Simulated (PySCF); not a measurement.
Gas-phase reaction: 2 C3H6 (cyclic) → C6H6 + 3 H2

Energies from PySCF (xtb for GFN2), thermal terms from the rigid-rotor harmonic-oscillator model, ideal gas at 1 bar. The comparison is the NASA 1993 polynomial table, which mixes measured and estimated data. † marks an energy on the PBE0/def2-TZVP geometry and frequencies; other levels use their own. 6-31G* has spherical d functions here. All species are closed-shell singlets. B3LYP is the form with VWN-RPA correlation. The harmonic model lacks anharmonicity and excited electronic states, which grow with temperature; levels with a mode under 35 cm⁻¹ are left out.

log10 K (1 bar standard state):

```tsv
T (K)	table	B3LYP/def2-TZVP†	GFN2-xTB	HF/6-31G*
1000	12.1	12.9	6.0	10.1
1200	12.0	12.7	7.1	10.4
1400	12.0	12.6	7.9	10.7
1600	12.0	12.5	8.4	10.9
1800	12.0	12.5	8.9	11.0
```
Ten kJ in ΔG° is worth 0.52 decades in K at 1000 K and 0.29 at 1800 K.
